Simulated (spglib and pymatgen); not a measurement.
**Y$_{2}$CrSbO$_{7}$: one structure**

```cif
data_Cr4O28Sb4Y8
_chemical_formula_sum 'Y8 Cr4 Sb4 O28'
_space_group_name_H-M_alt 'Imma'
_space_group_IT_number 74
_space_group_name_Hall '-I 2b 2'
_cell_length_a 7.18670
_cell_length_b 7.24825
_cell_length_c 10.15122
_cell_angle_alpha 90.000
_cell_angle_beta 90.000
_cell_angle_gamma 90.000
loop_
_atom_site_label
_atom_site_type_symbol
_atom_site_symmetry_multiplicity
_atom_site_Wyckoff_symbol
_atom_site_fract_x
_atom_site_fract_y
_atom_site_fract_z
_atom_site_occupancy
Y1 Y 4 d 0.25000 0.25000 0.75000 1
Y2 Y 4 a 0.00000 0.00000 0.00000 1
Cr1 Cr 4 c 0.25000 0.25000 0.25000 1
Sb1 Sb 4 b 0.00000 0.00000 0.50000 1
O1 O 4 e 0.00000 0.75000 0.12780 1
O2 O 4 e 0.00000 0.25000 0.16180 1
O3 O 4 e 0.00000 0.25000 0.58070 1
O4 O 16 j 0.29580 0.03890 0.12610 1
```

### Question
With the formal charges Y +3, Cr +3, Sb +5, O -2, give the electrostatic site potentials and the Ewald energy per formula unit.

### Answer
Ewald energy -444.08 eV per Y2CrSbO7 (-42847 kJ/mol). Potentials: Y (4d) -31.03 V, Y (4a) -31.79 V, Cr (4c) -38.08 V, Sb (4b) -50.63 V, O (4e at 0.000, 0.750, 0.128) 22.54 V, O (4e at 0.000, 0.250, 0.162) 19.58 V, O (4e at 0.000, 0.250, 0.581) 28.09 V, O (16j) 23.99 V (zero of potential: the cell average). This is the point-charge term alone, without repulsion, polarisation or covalency.

Structure: Materials Project mp-1216201, relaxed with DFT. By spglib and pymatgen, symprec 0.01 Å.
